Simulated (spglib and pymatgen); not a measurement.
TeS7Cl2: one structure

```cif
data_Cl8S28Te4
_chemical_formula_sum 'Te4 S28 Cl8'
_space_group_name_H-M_alt 'Pnma'
_space_group_IT_number 62
_space_group_name_Hall '-P 2ac 2n'
_cell_length_a 9.29841
_cell_length_b 9.02065
_cell_length_c 13.54778
_cell_angle_alpha 90.000
_cell_angle_beta 90.000
_cell_angle_gamma 90.000
loop_
_space_group_symop_operation_xyz
  'x, y, z'
  '-x, -y, -z'
  '-x+1/2, -y, z+1/2'
  'x+1/2, y, -z+1/2'
  'x+1/2, -y+1/2, -z+1/2'
  '-x+1/2, y+1/2, z+1/2'
  '-x, y+1/2, -z'
  'x, -y+1/2, z'
loop_
_atom_site_label
_atom_site_type_symbol
_atom_site_symmetry_multiplicity
_atom_site_Wyckoff_symbol
_atom_site_fract_x
_atom_site_fract_y
_atom_site_fract_z
_atom_site_occupancy
Te1 Te 4 c 0.18307 0.25000 0.90170 1
S1 S 8 d 0.36185 0.06783 0.21031 1
S2 S 8 d 0.17668 0.53782 0.46925 1
S3 S 4 c 0.25656 0.25000 0.26377 1
S4 S 8 d 0.24204 0.52906 0.09853 1
Cl1 Cl 4 c 0.10000 0.75000 0.28807 1
Cl2 Cl 4 c 0.01451 0.25000 0.03846 1
```

### Question
List the strongest reflections for Co Kα radiation (λ = 1.79026 Å).

### Answer
Simulated powder pattern, Co Kα, λ = 1.79026 Å (kinematic, ideal powder, no thermal factors, no anomalous dispersion; the 30 strongest lines at most, above 1 %, up to 2θ = 90°):

```json
[
 {"2θ (°)": "13.41", "d (Å)": "7.666", "I/Imax (%)": "7.4", "hkl": "(101)"},
 {"2θ (°)": "13.69", "d (Å)": "7.508", "I/Imax (%)": "15", "hkl": "(011)"},
 {"2θ (°)": "17.63", "d (Å)": "5.842", "I/Imax (%)": "100", "hkl": "(111)"},
 {"2θ (°)": "18.82", "d (Å)": "5.475", "I/Imax (%)": "9.5", "hkl": "(102)"},
 {"2θ (°)": "22.20", "d (Å)": "4.649", "I/Imax (%)": "48", "hkl": "(200)"},
 {"2θ (°)": "23.49", "d (Å)": "4.397", "I/Imax (%)": "12", "hkl": "(201)"},
 {"2θ (°)": "25.61", "d (Å)": "4.038", "I/Imax (%)": "36", "hkl": "(013)"},
 {"2θ (°)": "26.62", "d (Å)": "3.887", "I/Imax (%)": "34", "hkl": "(121)"},
 {"2θ (°)": "29.40", "d (Å)": "3.528", "I/Imax (%)": "18", "hkl": "(212)"},
 {"2θ (°)": "29.80", "d (Å)": "3.481", "I/Imax (%)": "78", "hkl": "(122)"},
 {"2θ (°)": "34.15", "d (Å)": "3.049", "I/Imax (%)": "47", "hkl": "(213)"},
 {"2θ (°)": "35.51", "d (Å)": "2.935", "I/Imax (%)": "7.5", "hkl": "(031)"},
 {"2θ (°)": "35.69", "d (Å)": "2.921", "I/Imax (%)": "8.8", "hkl": "(222)"},
 {"2θ (°)": "37.30", "d (Å)": "2.799", "I/Imax (%)": "7.6", "hkl": "(131)"},
 {"2θ (°)": "38.87", "d (Å)": "2.690", "I/Imax (%)": "20", "hkl": "(312)"},
 {"2θ (°)": "39.78", "d (Å)": "2.631", "I/Imax (%)": "33", "hkl": "(223)"},
 {"2θ (°)": "39.96", "d (Å)": "2.620", "I/Imax (%)": "14", "hkl": "(214)"},
 {"2θ (°)": "40.25", "d (Å)": "2.601", "I/Imax (%)": "8.6", "hkl": "(105)"},
 {"2θ (°)": "41.53", "d (Å)": "2.525", "I/Imax (%)": "13", "hkl": "(230)"},
 {"2θ (°)": "41.78", "d (Å)": "2.510", "I/Imax (%)": "14", "hkl": "(321)"},
 {"2θ (°)": "46.77", "d (Å)": "2.255", "I/Imax (%)": "16", "hkl": "(040)"},
 {"2θ (°)": "52.05", "d (Å)": "2.040", "I/Imax (%)": "14", "hkl": "(305)"},
 {"2θ (°)": "54.13", "d (Å)": "1.967", "I/Imax (%)": "19", "hkl": "(135)"},
 {"2θ (°)": "56.90", "d (Å)": "1.879", "I/Imax (%)": "9.9", "hkl": "(423)"},
 {"2θ (°)": "58.25", "d (Å)": "1.839", "I/Imax (%)": "6.9", "hkl": "(430)"},
 {"2θ (°)": "58.84", "d (Å)": "1.822", "I/Imax (%)": "7.6", "hkl": "(431)"},
 {"2θ (°)": "58.92", "d (Å)": "1.820", "I/Imax (%)": "11", "hkl": "(334)"},
 {"2θ (°)": "64.59", "d (Å)": "1.675", "I/Imax (%)": "6.7", "hkl": "(053)"},
 {"2θ (°)": "69.21", "d (Å)": "1.576", "I/Imax (%)": "10", "hkl": "(253)"},
 {"2θ (°)": "69.89", "d (Å)": "1.563", "I/Imax (%)": "18", "hkl": "(128)"}
]
```

The structure is the DFT-relaxed one (GGA, GGA+U or r2SCAN) of Materials Project entry mp-672186. Worked out with spglib and pymatgen to 0.01 Å.
